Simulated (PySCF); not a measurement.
Gas-phase reaction: AlH + AlHCl2 + F2 → 2 AlCl + 2 HF

Method: PySCF energies plus ideal-gas RRHO corrections (1 bar). † marks an energy on the PBE0/def2-TZVP geometry and frequencies. All species are closed-shell singlets. AlHCl2: computed as isolated molecules; such fragments, hydroxides, amides, oligomers or adducts are transient or little studied in the gas.

PBE0/def2-SVP† gives ΔH°(298 K) = -483 kJ.

Problem. What do HF/def2-TZVP†, BLYP/def2-TZVP†, PBE/def2-TZVP† give?

Solution. HF/def2-TZVP†: -553 kJ; BLYP/def2-TZVP†: -505 kJ; PBE/def2-TZVP†: -502 kJ. For scale, ΔH°(298 K) is -483 kJ at this level, -526 kJ at ωB97M-V/def2-TZVP†, and runs from -562 to -177 kJ over the 20 levels computed.
